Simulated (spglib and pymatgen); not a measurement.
Space group P4₂/mbc (No. 135); a = 5.0146 Å, b = 5.0146 Å, c = 12.6172 Å, α = 90.00°, β = 90.00°, γ = 90.00°

```json
[
 {"atom": "Al", "site": "4c", "symmetry": "2/m..", "x": "0.0000", "y": "0.5000", "z": "0.0000"},
 {"atom": "H", "site": "16i", "symmetry": "1", "x": "0.1688", "y": "0.0013", "z": "0.2966"},
 {"atom": "N", "site": "4b", "symmetry": "-4..", "x": "0.0000", "y": "0.0000", "z": "0.2500"},
 {"atom": "F", "site": "8f", "symmetry": "2..", "x": "0.0000", "y": "0.5000", "z": "0.1408"},
 {"atom": "F", "site": "8h", "symmetry": "m..", "x": "0.3005", "y": "0.3002", "z": "0.0000"}
]
```

Task: Expand the sites to the full conventional cell.

Result: 40 atoms, in fractional coordinates:

```tsv
atom	x	y	z
Al	0.0000	0.5000	0.0000
Al	0.0000	0.5000	0.5000
Al	0.5000	0.0000	0.0000
Al	0.5000	0.0000	0.5000
H	0.0013	0.8312	0.2034
H	0.0013	0.8312	0.7966
H	0.1688	0.0013	0.2966
H	0.1688	0.0013	0.7034
H	0.3312	0.5013	0.2966
H	0.3312	0.5013	0.7034
H	0.4987	0.3312	0.2034
H	0.4987	0.3312	0.7966
H	0.5013	0.6688	0.2034
H	0.5013	0.6688	0.7966
H	0.6688	0.4987	0.2966
H	0.6688	0.4987	0.7034
H	0.8312	0.9987	0.2966
H	0.8312	0.9987	0.7034
H	0.9987	0.1688	0.2034
H	0.9987	0.1688	0.7966
N	0.0000	0.0000	0.2500
N	0.0000	0.0000	0.7500
N	0.5000	0.5000	0.2500
N	0.5000	0.5000	0.7500
F	0.0000	0.5000	0.1408
F	0.0000	0.5000	0.3592
F	0.0000	0.5000	0.6408
F	0.0000	0.5000	0.8592
F	0.5000	0.0000	0.1408
F	0.5000	0.0000	0.3592
F	0.5000	0.0000	0.6408
F	0.5000	0.0000	0.8592
F	0.1995	0.8002	0.0000
F	0.1998	0.1995	0.5000
F	0.3002	0.6995	0.5000
F	0.3005	0.3002	0.0000
F	0.6995	0.6998	0.0000
F	0.6998	0.3005	0.5000
F	0.8002	0.8005	0.5000
F	0.8005	0.1998	0.0000
```

The structure is the DFT-relaxed one (GGA, GGA+U or r2SCAN) of Materials Project entry mp-696815. Analysis: spglib and pymatgen, 0.01 Å.
